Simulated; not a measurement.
Unnamed-code run on BaS (Fm-3m, 2 atoms in the cell): self-consistent single point.

Method of the run: PBEsol, default PAW files made with PBE (plane waves; the unnamed code).

```
BaS
1.0
    0.00000     3.20458     3.20458
    3.20458     0.00000     3.20458
    3.20458     3.20458     0.00000
Ba S
1 1
Direct
  0.00000   0.00000   0.00000
  0.50000   0.50000   0.50000
```

Reference input (self-consistent single point, DFT, PBEsol, plane waves, default PAW files made with PBE): basis.ecutwfc = 420 eV; kpoints.mp_grid.grid = 7 7 7; hamiltonian.xc = pbesol; hamiltonian.pseudopotentials = {kind: paw} (the program's default PAW files); scf.occupations.method = fermi_dirac; scf.occupations.width = 0.02 eV. This run's input differs from it in these lines:

Input for the unnamed code:
```diff
@@ -9,3 +9,3 @@
 basis:
-  ecutwfc: 420.0
+  ecutwfc: 250.0
 kpoints:
```

Log, with long lists cut:

```
SCF iter   1: F=—  HF=-6751.627308 eV  |F-HF|=—  |Δ(HF+E_count)|=         —  Δρ=5.34e-3  dr2=3.11e-2  ethr=1.77e-3  ⟨swp⟩=8.1  Hψ=1793  notcnv=0
all-band conjugate gradients solve this SCF's bands
preconditioner: auto → none
SCF iter   2: F=—  HF=-6751.619876 eV  |F-HF|=—  |Δ(HF+E_count)|=   7.43e-3  Δρ=2.21e-3  dr2=3.56e-3  ethr=1.94e-4  ⟨swp⟩=2.0  Hψ=554  notcnv=0
SCF iter   3: F=—  HF=-6751.618986 eV  |F-HF|=—  |Δ(HF+E_count)|=   8.89e-4  Δρ=9.70e-4  dr2=2.18e-4  ethr=2.22e-5  ⟨swp⟩=2.0  Hψ=386  notcnv=0
SCF iter   4: F=—  HF=-6751.619136 eV  |F-HF|=—  |Δ(HF+E_count)|=   1.49e-4  Δρ=1.29e-4  dr2=3.42e-6  ethr=1.36e-6  ⟨swp⟩=2.1  Hψ=388  notcnv=0
SCF iter   5: F=—  HF=-6751.619192 eV  |F-HF|=—  |Δ(HF+E_count)|=   5.58e-5  Δρ=1.18e-5  dr2=1.16e-7  ethr=2.14e-8  ⟨swp⟩=3.0  Hψ=400  notcnv=0
SCF iter   6: F=-6751.619192 eV  HF=-6751.619192 eV  |F-HF|=1.69e-10  |Δ(HF+E_count)|=   5.30e-9  Δρ=1.87e-6  dr2=1.93e-9  ethr=6.25e-10  ⟨swp⟩=4.1  Hψ=740  notcnv=0
SCF 1 converged in 6 iterations: F = -6751.619192 eV  dr2 = 1.93e-9
Free energy (F): -6751.619192 eV
Internal energy: -6751.619192 eV  (E = F + TS)
E sigma→0 (E₀):  -6751.619192 eV
Fermi energy:    6.659186 eV
--- Forces (eV/Å), atoms counted from 1 ---
  atom   1  Ba    -0.00000000    -0.00000000    -0.00000000
  atom   2  S      0.00000000    -0.00000000    -0.00000000
--- Stress (GPa, compression-positive) ---
       -1.583179       0.000000      -0.000000
       -0.000000      -1.583179       0.000000
       -0.000000       0.000000      -1.583179
  P = ⅓ Tr σ = -1.5832 GPa (-15.832 kbar)
  The stress holds the Pulay correction. Without it, at fixed plane waves, as pw.x and ABINIT print it: P = -3.8596 GPa
```

The run converged in 6 iterations. Against the reference run the free energy goes up by 83.5 meV/atom, the pressure hardly changes (-1.56 to -1.58 GPa) and the gap on the mesh moves little (2.155 to 2.160 eV).

The starting cell has typed, rounded lattice constants, without a prior relaxation at this level. Its lattice was rescaled by up to half a per cent. The unnamed code's pressure includes its estimate of the finite-basis (Pulay) stress. Without the estimate this run gives -3.86 GPa. The cutoff lies below the one recommended for these files.
